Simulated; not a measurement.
**Hyperfine shifts in Li4Fe3CoO8 from spin-polarised DFT**

Aim: the shifts that the unpaired electrons of Fe give to the NMR lines of 7Li, 17O and 59Co in Li4Fe3CoO8 at 330 K.

Calculated with an electronic-structure code; DFT, PBEsol+U, plane-wave PAW, default files (PAW set soft_2), collinear spin, scalar-relativistic.

## (1) The structure

Symmetry: R-3m, No. 166, trigonal system. Conventional cell: a = 5.886 Å, b = 5.886 Å, c = 14.633 Å, α = 90.00°, β = 90.00°, γ = 120.00°. Nearest to Co lie 6 O at 1.96 Å. Nearest to Fe lie 6 O at 2.04 to 2.05 Å. Nearest to O lie 1 Co at 1.96 Å and 2 Fe at 2.05 Å and 3 Li at 2.15 to 2.22 Å. Nearest to O lie 3 Fe at 2.04 Å and 3 Li at 2.15 Å. Nearest to Li lie 6 O at 2.15 Å. Li has 6 O at 2.22 Å nearest. Farther neighbours and most contacts between anions are not listed.

Structure file:

```cif
data_structure
_symmetry_space_group_name_H-M 'R-3m:H'
_symmetry_Int_Tables_number 166
_cell_length_a 5.8861
_cell_length_b 5.8861
_cell_length_c 14.6332
_cell_angle_alpha 90.000
_cell_angle_beta 90.000
_cell_angle_gamma 120.000
_cell_volume 439.06
loop_
_atom_site_label
_atom_site_type_symbol
_atom_site_symmetry_multiplicity
_atom_site_Wyckoff_symbol
_atom_site_fract_x
_atom_site_fract_y
_atom_site_fract_z
_atom_site_occupancy
Co1 Co 3 a 0.00000 0.00000 0.00000 1
Fe1 Fe 9 e 0.00000 0.50000 0.00000 1
O1 O 18 h 0.01313 0.50656 0.74104 1
O2 O 6 c 0.00000 0.00000 0.74339 1
Li1 Li 9 d 0.66667 0.83333 0.83333 1
Li2 Li 3 b 0.66667 0.33333 0.83333 1
```

The cell is a computed entry of the Materials Project; it need not be the form that is stable at ambient conditions. The atoms were relaxed beforehand at this level of theory at fixed cell, with all moments parallel.

## (2) Saturated spin state

With all Fe moments parallel, the spin density at each nucleus is that of the fully magnetised paramagnet. A Hubbard U holds the open shell closer to the ion than the plain functional does, which changes how much spin reaches the ligands.

File input.yaml:

```yaml
crystal:
  lattice:
    - [2.9430492291, 1.6991702647, 4.8777324985]
    - [-2.9430492291, 1.6991702647, 4.8777324985]
    - [0.0, -3.3983405293, 4.8777324985]
  atoms:
    - { symbol: Co, position: [0.0, 0.0, 0.0] }
    - { symbol: Fe, position: [0.0, 0.5, 0.5], spin: 5.0 }
    - { symbol: Fe, position: [0.5, 0.0, 0.5], spin: 5.0 }
    - { symbol: Fe, position: [0.5, 0.5, 0.0], spin: 5.0 }
    - { symbol: O, position: [0.7541678217, 0.2344778076, 0.2344778076] }
    - { symbol: O, position: [0.2344778076, 0.7541678217, 0.2344778076] }
    - { symbol: O, position: [0.2344778076, 0.2344778076, 0.7541678217] }
    - { symbol: O, position: [0.2458321783, 0.7655221924, 0.7655221924] }
    - { symbol: O, position: [0.7433945422, 0.7433945422, 0.7433945422] }
    - { symbol: O, position: [0.7655221924, 0.2458321783, 0.7655221924] }
    - { symbol: O, position: [0.7655221924, 0.7655221924, 0.2458321783] }
    - { symbol: O, position: [0.2566054578, 0.2566054578, 0.2566054578] }
    - { symbol: Li, position: [0.5, 0.0, 0.0] }
    - { symbol: Li, position: [0.0, 0.5, 0.0] }
    - { symbol: Li, position: [0.0, 0.0, 0.5] }
    - { symbol: Li, position: [0.5, 0.5, 0.5] }
magnetization:
  spin_polarized: true
kpoints:
  mp_grid: { grid: [4, 4, 4] }
scf:
  lower_state_search: "off"
  occupations: { method: fermi_dirac, width: 0.02 }
hamiltonian:
  xc: pbesol
  hubbard: [{ species: Fe, l: d, u_eff: 4 }]
output:
  efg:
    contact_densities: true
    quadrupole_moments_barn: { Co: 0.42, O: -0.02558, Li: -0.0401 }
  forces: false
  write_density: true
  write_potential: true
  elf: true
  volumetric_format: npy
```

Command:

```console
$ dft run input.yaml --threads 4 --pin off --max-ram 8192MiB --backend cpu --events-out ev --progress --plain --runs-dir out
```

Numbers of over 12 decimals in the logs are rounded to 6 here.

Log:

```text
[a pick of lines, long numbers rounded; other set-up, energy and force rows are left out]
Functional definition: PBEsol
Crystal: 16 atoms, lattice volume = 146.354 Å³
Basis set: ecut = 420 eV, 2801 PW (Γ)
Symmetry: 12 space group operations
Magnetic group: BNS 166.97 (UNI 1327), of the structure as read, at distance tolerance 5.3e-5 Å
k-points: 13 of 64
Functional: x = pbesol(κ = 0.804, μ = 0.123457), c = pbesol(β = 0.046)
SCF iter   1: F=—  HF=-23743.935103 eV  |F-HF|=—  |Δ(HF+E_count)|=         —  Δρ=1.62e-1 (↑1.23e-1 ↓1.62e-1)  dr2=8.99e1  dr2_m=2.31e0  M=12.638 μB ∫|m|=12.890 μB  β_m=0.30  ethr=3.10e-3  ⟨swp⟩=5.9  Hψ=7949  notcnv=0  defer=20
preconditioner: auto → Kerker (q_TF=auto, 2.658 Å⁻¹)  [metal: Δε(μ)=0.006 eV  Ē_g=13.212 eV  σ=0.020 eV  W_gap=0.08  n_scr=58 (ndim 8)  ℏωp=28.3 eV  f_vac=0.000  D(μ)=9.05/eV (n_scr^D=88)]
SCF iter   2: F=—  HF=-23738.846300 eV  |F-HF|=—  |Δ(HF+E_count)|=    5.09e0  Δρ=1.92e-1 (↑1.66e-1 ↓1.92e-1)  dr2=1.44e2  dr2_m=4.54e0  M=11.306 μB ∫|m|=11.703 μB  β_m=0.30  ethr=3.10e-3  ⟨swp⟩=4.0  Hψ=4974  notcnv=0  defer=291
SCF iter   3: F=—  HF=-23737.579385 eV  |F-HF|=—  |Δ(HF+E_count)|=    1.27e0  Δρ=5.40e-2 (↑5.19e-2 ↓5.40e-2)  dr2=1.27e1  dr2_m=7.09e-1  M=14.910 μB ∫|m|=14.919 μB  β_m=1.00  ethr=3.10e-3  ⟨swp⟩=3.0  Hψ=4743  notcnv=0  defer=311
SCF iter   4: F=—  HF=-23737.111073 eV  |F-HF|=—  |Δ(HF+E_count)|=   4.68e-1  Δρ=2.95e-2 (↑2.95e-2 ↓2.77e-2)  dr2=4.75e0  dr2_m=1.18e-2  M=15.000 μB ∫|m|=15.016 μB  β_m=1.00  ethr=3.10e-3  ⟨swp⟩=2.0  Hψ=2886  notcnv=0  defer=297
SCF iter   5: F=—  HF=-23737.181068 eV  |F-HF|=—  |Δ(HF+E_count)|=   7.00e-2  Δρ=1.81e-2 (↑1.00e-2 ↓1.81e-2)  dr2=3.67e-1  dr2_m=7.18e-2  M=15.000 μB ∫|m|=15.016 μB  β_m=0.30  ethr=3.10e-3  ⟨swp⟩=2.5  Hψ=3454  notcnv=0  defer=303
SCF iter   6: F=—  HF=-23737.298401 eV  |F-HF|=—  |Δ(HF+E_count)|=   1.17e-1  Δρ=7.39e-3 (↑6.46e-3 ↓7.39e-3)  dr2=1.63e-1  dr2_m=1.73e-2  M=15.000 μB ∫|m|=15.023 μB  β_m=0.43  ethr=2.94e-4  ⟨swp⟩=2.4  Hψ=3446  notcnv=0  defer=311
SCF iter   7: F=—  HF=-23737.423934 eV  |F-HF|=—  |Δ(HF+E_count)|=   1.26e-1  Δρ=8.88e-3 (↑6.26e-3 ↓8.88e-3)  dr2=1.40e-1  dr2_m=1.32e-2  M=15.000 μB ∫|m|=15.028 μB  β_m=0.67  ethr=1.31e-4  ⟨swp⟩=2.0  Hψ=2309  notcnv=0  defer=311
SCF iter   8: F=—  HF=-23737.492130 eV  |F-HF|=—  |Δ(HF+E_count)|=   6.82e-2  Δρ=6.65e-3 (↑3.72e-3 ↓6.65e-3)  dr2=1.02e-1  dr2_m=7.72e-3  M=15.000 μB ∫|m|=15.038 μB  β_m=0.54  ethr=1.12e-4  ⟨swp⟩=3.0  Hψ=4591  notcnv=0  defer=311
SCF iter   9: F=—  HF=-23737.477972 eV  |F-HF|=—  |Δ(HF+E_count)|=   1.42e-2  Δρ=2.10e-3 (↑1.11e-3 ↓2.10e-3)  dr2=7.95e-3  dr2_m=1.59e-3  M=15.000 μB ∫|m|=15.043 μB  β_m=0.77  ethr=8.19e-5  ⟨swp⟩=2.7  Hψ=3402  notcnv=0  defer=311
SCF iter  10: F=—  HF=-23737.479634 eV  |F-HF|=—  |Δ(HF+E_count)|=   1.66e-3  Δρ=1.28e-3 (↑9.64e-4 ↓1.28e-3)  dr2=6.67e-3  dr2_m=5.88e-5  M=15.000 μB ∫|m|=15.050 μB  β_m=0.81  ethr=6.36e-6  ⟨swp⟩=2.0  Hψ=3745  notcnv=0  defer=311
SCF iter  11: F=—  HF=-23737.479191 eV  |F-HF|=—  |Δ(HF+E_count)|=   4.43e-4  Δρ=6.86e-4 (↑4.40e-4 ↓6.86e-4)  dr2=1.73e-3  dr2_m=3.75e-5  M=15.000 μB ∫|m|=15.052 μB  β_m=0.78  ethr=5.34e-6  ⟨swp⟩=2.0  Hψ=2486  notcnv=0  defer=311
SCF iter  12: F=—  HF=-23737.479041 eV  |F-HF|=—  |Δ(HF+E_count)|=   1.50e-4  Δρ=1.70e-4 (↑9.58e-5 ↓1.70e-4)  dr2=1.22e-4  dr2_m=7.87e-6  M=15.000 μB ∫|m|=15.053 μB  β_m=0.89  ethr=1.39e-6  ⟨swp⟩=2.0  Hψ=2075  notcnv=0  defer=311
SCF iter  13: F=—  HF=-23737.479019 eV  |F-HF|=—  |Δ(HF+E_count)|=   2.17e-5  Δρ=5.99e-5 (↑4.67e-5 ↓5.99e-5)  dr2=1.91e-5  dr2_m=4.88e-7  M=15.000 μB ∫|m|=15.054 μB  β_m=0.94  ethr=9.73e-8  ⟨swp⟩=2.1  Hψ=2730  notcnv=0  defer=311
SCF iter  14: F=—  HF=-23737.479012 eV  |F-HF|=—  |Δ(HF+E_count)|=   6.81e-6  Δρ=3.99e-5 (↑3.52e-5 ↓3.99e-5)  dr2=8.34e-6  dr2_m=2.80e-8  M=15.000 μB ∫|m|=15.054 μB  β_m=0.97  ethr=1.53e-8  ⟨swp⟩=2.0  Hψ=2599  notcnv=0  defer=311
SCF iter  15: F=—  HF=-23737.479012 eV  |F-HF|=—  |Δ(HF+E_count)|=   8.18e-7  Δρ=2.02e-5 (↑1.79e-5 ↓2.02e-5)  dr2=1.79e-6  dr2_m=2.58e-8  M=15.000 μB ∫|m|=15.054 μB  β_m=0.95  ethr=6.67e-9  ⟨swp⟩=2.2  Hψ=3107  notcnv=0  defer=311
SCF iter  16: F=—  HF=-23737.479011 eV  |F-HF|=—  |Δ(HF+E_count)|=   3.73e-7  Δρ=1.77e-5 (↑1.16e-5 ↓1.77e-5)  dr2=1.02e-6  dr2_m=2.16e-8  M=15.000 μB ∫|m|=15.054 μB  β_m=0.85  ethr=1.43e-9  ⟨swp⟩=2.0  Hψ=3550  notcnv=0  defer=311
SCF iter  17: F=—  HF=-23737.479011 eV  |F-HF|=—  |Δ(HF+E_count)|=   1.03e-7  Δρ=6.41e-6 (↑4.38e-6 ↓6.41e-6)  dr2=1.36e-7  dr2_m=6.04e-9  M=15.000 μB ∫|m|=15.054 μB  β_m=0.85  ethr=8.14e-10  ⟨swp⟩=2.0  Hψ=2161  notcnv=0  defer=311
SCF iter  18: F=-23737.479011 eV  HF=-23737.479011 eV  |F-HF|=3.35e-8  |Δ(HF+E_count)|=   1.83e-8  Δρ=3.74e-6 (↑2.26e-6 ↓3.74e-6)  dr2=4.08e-8  dr2_m=1.51e-9  M=15.000 μB ∫|m|=15.054 μB  ethr=8.00e-11  ⟨swp⟩=10.0  Hψ=8148  notcnv=0
SCF 1 converged in 18 iterations: F = -23737.479011 eV  dr2 = 4.08e-8
SCF converged after 18 iterations
Magnetization: 15.0000 μB (70.0000 up, 55.0000 down)
Absolute magnetization: 15.0759 μB (∫|ρ↑−ρ↓|, with the PAW one-centre terms)
Per-site moments (μB) at R_I (Å): [(0.112019, 0.809251), (3.904892, 0.840104), (3.904892, 0.840104), (3.904892, 0.840104), (0.211512, 0.809251), (0.211512, 0.809251), (0.211512, 0.809251), (0.211512, 0.809251), (0.330086, 0.840104), (0.211512, 0.809251), (0.211512, 0.809251), (0.330086, 0.840104), (0.011699, 0.884896), (0.011699, 0.884896), (0.011699, 0.884896), (-0.00182734, 0.917104)]
Free energy (F): -23737.479011 eV
Fermi energy:    9.760075 eV
--- PAW observables at the nuclei: V_zz in 10²¹ V/m², potentials from the cell's mean, atoms counted from 1 ---
  atom   1  Co V_zz =    -1.685455   η = 0.0000   by run symmetry: allowed   C_q = -17.1167 MHz
            electrostatic potential = -3382.900723 V   contact ρ = 114433.971927 e/Å³   contact ρ_s (e/Å³): all electrons +0.337339, valence +0.637244
  atom   2  Fe V_zz =    +1.838045   η = 0.7978   by run symmetry: allowed
            electrostatic potential = -3201.313857 V   contact ρ = 100344.379623 e/Å³   contact ρ_s (e/Å³): all electrons -3.886440, valence +6.583742
  atom   3  Fe V_zz =    +1.838045   η = 0.7978   by run symmetry: allowed
            electrostatic potential = -3201.313857 V   contact ρ = 100344.379623 e/Å³   contact ρ_s (e/Å³): all electrons -3.886440, valence +6.583742
  atom   4  Fe V_zz =    +1.838045   η = 0.7978   by run symmetry: allowed
            electrostatic potential = -3201.313857 V   contact ρ = 100344.379622 e/Å³   contact ρ_s (e/Å³): all electrons -3.886440, valence +6.583742
  atom   5  O  V_zz =    +5.582862   η = 0.1409   by run symmetry: allowed   C_q = -3.4531 MHz
            electrostatic potential = -623.172849 V   contact ρ = 2143.733432 e/Å³   contact ρ_s (e/Å³): all electrons +0.976785, valence +1.344747
  atom   6  O  V_zz =    +5.582862   η = 0.1409   by run symmetry: allowed   C_q = -3.4531 MHz
            electrostatic potential = -623.172849 V   contact ρ = 2143.733432 e/Å³   contact ρ_s (e/Å³): all electrons +0.976785, valence +1.344747
  atom   7  O  V_zz =    +5.582862   η = 0.1409   by run symmetry: allowed   C_q = -3.4531 MHz
            electrostatic potential = -623.172849 V   contact ρ = 2143.733432 e/Å³   contact ρ_s (e/Å³): all electrons +0.976785, valence +1.344747
  atom   8  O  V_zz =    +5.582862   η = 0.1409   by run symmetry: allowed   C_q = -3.4531 MHz
            electrostatic potential = -623.172849 V   contact ρ = 2143.733432 e/Å³   contact ρ_s (e/Å³): all electrons +0.976785, valence +1.344747
  atom   9  O  V_zz =    -0.471550   η = 0.0000   by run symmetry: allowed   C_q = +0.2917 MHz
            electrostatic potential = -623.482119 V   contact ρ = 2143.643696 e/Å³   contact ρ_s (e/Å³): all electrons +1.477584, valence +2.038622
  atom  10  O  V_zz =    +5.582862   η = 0.1409   by run symmetry: allowed   C_q = -3.4531 MHz
            electrostatic potential = -623.172849 V   contact ρ = 2143.733432 e/Å³   contact ρ_s (e/Å³): all electrons +0.976785, valence +1.344747
  atom  11  O  V_zz =    +5.582862   η = 0.1409   by run symmetry: allowed   C_q = -3.4531 MHz
            electrostatic potential = -623.172849 V   contact ρ = 2143.733432 e/Å³   contact ρ_s (e/Å³): all electrons +0.976785, valence +1.344747
  atom  12  O  V_zz =    -0.471550   η = 0.0000   by run symmetry: allowed   C_q = +0.2917 MHz
            electrostatic potential = -623.482119 V   contact ρ = 2143.643696 e/Å³   contact ρ_s (e/Å³): all electrons +1.477584, valence +2.038622
  atom  13  Li V_zz =    -0.042019   η = 0.5996   by run symmetry: allowed   C_q = +0.0407 MHz
            electrostatic potential = -171.630096 V   contact ρ = 92.926702 e/Å³   contact ρ_s (e/Å³): all electrons +0.063712, valence +0.063600
  atom  14  Li V_zz =    -0.042019   η = 0.5996   by run symmetry: allowed   C_q = +0.0407 MHz
            electrostatic potential = -171.630096 V   contact ρ = 92.926702 e/Å³   contact ρ_s (e/Å³): all electrons +0.063712, valence +0.063600
  atom  15  Li V_zz =    -0.042019   η = 0.5996   by run symmetry: allowed   C_q = +0.0407 MHz
            electrostatic potential = -171.630096 V   contact ρ = 92.926702 e/Å³   contact ρ_s (e/Å³): all electrons +0.063712, valence +0.063600
  atom  16  Li V_zz =    +0.049600   η = 0.0000   by run symmetry: allowed   C_q = -0.0481 MHz
            electrostatic potential = -170.536670 V   contact ρ = 92.849455 e/Å³   contact ρ_s (e/Å³): all electrons -0.002242, valence -0.002297
--- Band table (eV; the first three rows and the last of 26) ---
  k-point 0 ↑: bands = ["-85.4566", "-81.9712", "-81.9669", "-81.9669", "-48.9394", "-48.9394", "-48.7132", "-48.1206", "-48.1206", "-48.1038", "-48.0996", "-48.0823", "-48.0823", "-48.0362", "-48.0029", "-48.0029", "-35.1560", "-34.1655", "-34.1475", "-34.1475", "-9.9432", "-8.7503", "-8.6173", "-8.6173", "-8.5825", "-8.5825", "-8.5499", "-8.4897", "0.7951", "1.0490", "1.0490", "1.0947", "1.6846", "1.6846", "1.7547" [...]
  k-point 1 ↑: bands = ["-85.4564", "-81.9705", "-81.9672", "-81.9668", "-48.9393", "-48.9392", "-48.7132", "-48.1203", "-48.1175", "-48.1022", "-48.1006", "-48.0847", "-48.0826", "-48.0328", "-48.0081", "-48.0033", "-35.1558", "-34.1632", "-34.1498", "-34.1474", "-9.7822", "-8.8963", "-8.6929", "-8.6594", "-8.5910", "-8.5564", "-8.5486", "-8.4762", "1.0054", "1.1916", "1.2423", "1.2732", "1.6695", "1.7153", "1.7966" [...]
  k-point 2 ↑: bands = ["-85.4562", "-81.9695", "-81.9678", "-81.9667", "-48.9393", "-48.9391", "-48.7132", "-48.1202", "-48.1120", "-48.1072", "-48.0950", "-48.0895", "-48.0830", "-48.0265", "-48.0161", "-48.0037", "-35.1556", "-34.1593", "-34.1535", "-34.1472", "-9.4116", "-9.3111", "-8.6848", "-8.6569", "-8.6501", "-8.5678", "-8.5311", "-8.4574", "1.2726", "1.3233", "1.4550", "1.5889", "1.7204", "1.7293", "1.7673" [...]
  k-point 12 ↓: bands = ["-85.3203", "-77.0851", "-77.0797", "-77.0797", "-48.7434", "-48.7434", "-48.7092", "-43.3505", "-43.3228", "-43.3228", "-43.3013", "-43.3013", "-43.2906", "-43.2808", "-43.2541", "-43.2541", "-35.1574", "-34.1501", "-34.1322", "-34.1322", "-9.3782", "-8.2745", "-8.1361", "-8.1361", "-8.0967", "-8.0967", "-8.0256", "-7.8680", "3.2293", "3.2387", "3.2387", "4.3681", "4.3808", "4.5414", "4.5414 [...]
Occupation matrices written to <dir>
```

Elapsed: 10 s, on 4 threads of AMD EPYC 9R14 (Zen 4), shared host; peak memory 0.92 GiB; 33 s of CPU time.

The cell holds 15.00 μB on 3 Fe, so S = 2.50. The contact field is B = (2μ₀/3) μB ρ_s, 7.769 T for 1 e/Å³, and A_iso = γB/(2πS) sums over all ions. The valence part leaves out the polarisation of the shells that the files keep in the core (H has none; for Li and Na most or all inner electrons count as valence):

| site | atom | atoms in cell | links to Fe | field (T) | valence part (T) | A_iso (MHz) |
| --- | --- | --- | --- | --- | --- | --- |
| Li(1) | 13 | 3 | 10 Fe through links of 90° (8) and 172 to 176° (6) | 0.495 | 0.494 | 3.28 |
| Li(2) | 16 | 1 | 6 Fe through links of 88° (12) | -0.0174 | -0.0178 | -0.115 |
| O(1) | 5 | 6 | bonded to 2 Fe at 2.05 Å | 7.59 | 10.4 | -17.5 |
| O(2) | 9 | 2 | bonded to 3 Fe at 2.04 Å | 11.5 | 15.8 | -26.5 |
| Co | 1 | 1 | 6 Fe through links of 94° (12) | 2.62 | 4.95 | 10.6 |

Spin density in the ac plane of the conventional cell at fractional y = 0.000, with atoms of Co and Fe and O and Li within 0.2 Å of it.

Values in units of 1e0 e/Å³, 24 rows by 16 columns, each cell a mean:
```
0.1 0.0 0.0 0.0 0.0 0.1 0.6 2.8 4.0 1.3 0.2 0.0 0.0 0.0 0.0 0.0
0.0 0.0 0.0 0.0 0.0 0.0 0.0 0.2 0.2 0.1 0.0 0.0 0.0 0.0 0.0 0.0
0.0 0.0 0.0 0.0 0.0 0.0 0.0 0.0 0.0 0.0 0.0 0.0 0.0 0.0 0.0 0.0
0.0 0.0 0.0 0.0 0.0 0.0 0.0 0.0 0.0 0.0 0.0 0.0 0.0 0.0 0.0 0.0
0.0 0.0 0.0 0.0 0.0 0.0 0.0 0.0 0.0 0.0 0.0 0.0 0.0 0.0 0.0 0.0
0.3 0.1 0.0 0.0 0.0 0.0 0.0 0.1 0.2 0.1 0.0 0.0 0.0 0.0 0.1 0.2
0.4 0.2 0.0 0.0 0.0 0.0 0.1 0.3 0.3 0.1 0.0 0.0 0.0 0.0 0.1 0.3
0.0 0.0 0.1 0.2 0.2 0.1 0.0 0.0 0.0 0.0 0.1 0.2 0.2 0.1 0.0 0.0
0.0 0.0 0.0 0.1 0.1 0.1 0.0 0.0 0.0 0.0 0.0 0.1 0.1 0.1 0.0 0.0
0.0 0.0 0.0 0.0 0.0 0.0 0.0 0.0 0.0 0.0 0.0 0.0 0.0 0.0 0.0 0.0
0.0 0.0 0.0 0.0 0.0 0.0 0.0 0.0 0.0 0.0 0.0 0.0 0.0 0.0 0.0 0.0
0.0 0.0 0.0 0.0 0.0 0.0 0.0 0.0 0.0 0.0 0.0 0.0 0.0 0.0 0.0 0.0
0.0 0.0 0.0 0.0 0.0 0.0 0.0 0.0 0.0 0.0 0.0 0.0 0.0 0.0 0.0 0.0
0.0 0.0 0.0 0.0 0.0 0.0 0.0 0.0 0.0 0.0 0.0 0.0 0.0 0.0 0.0 0.0
0.0 0.0 0.0 0.0 0.0 0.0 0.0 0.0 0.0 0.0 0.0 0.0 0.0 0.0 0.0 0.0
0.0 0.0 0.1 0.1 0.1 0.1 0.0 0.0 0.0 0.0 0.1 0.1 0.1 0.1 0.0 0.0
0.1 0.0 0.0 0.1 0.2 0.1 0.0 0.1 0.1 0.0 0.0 0.1 0.2 0.1 0.0 0.1
0.5 0.2 0.0 0.0 0.0 0.0 0.1 0.3 0.4 0.2 0.0 0.0 0.0 0.0 0.1 0.4
0.2 0.1 0.0 0.0 0.0 0.0 0.0 0.1 0.1 0.1 0.0 0.0 0.0 0.0 0.0 0.1
0.0 0.0 0.0 0.0 0.0 0.0 0.0 0.0 0.0 0.0 0.0 0.0 0.0 0.0 0.0 0.0
0.0 0.0 0.0 0.0 0.0 0.0 0.0 0.0 0.0 0.0 0.0 0.0 0.0 0.0 0.0 0.0
0.0 0.0 0.0 0.0 0.0 0.0 0.0 0.0 0.0 0.0 0.0 0.0 0.0 0.0 0.0 0.0
0.0 0.0 0.0 0.0 0.0 0.0 0.1 0.4 0.5 0.2 0.0 0.0 0.0 0.0 0.0 0.0
0.2 0.1 0.0 0.0 0.0 0.1 0.9 4.4 6.3 2.0 0.3 0.0 0.0 0.0 0.0 0.1
```
Columns run along a (5.9 Å), rows up along c (14.6 Å), edges of the conventional cell, whose origin can differ from the input's. Atoms in or near the plane, at fractional coordinates: Co at (0.00, 0.00), Fe at (0.50, 0.00), O at (0.49, 0.74), O at (0.00, 0.74), O at (0.51, 0.26), O at (0.00, 0.26), Li at (0.50, 0.50), Li at (0.00, 0.50).

(Continued in part 2 of 2.)

[Logs are printed without paths, hosts, clocks, repeated set-up lines and the standing remarks that a program may print on its own settings, such as how far it seeks lower states.]

[Hosts, paths, dates, database ids (printed as entryN), source tags and the programs' standing remarks are cut or masked in the printed files.]
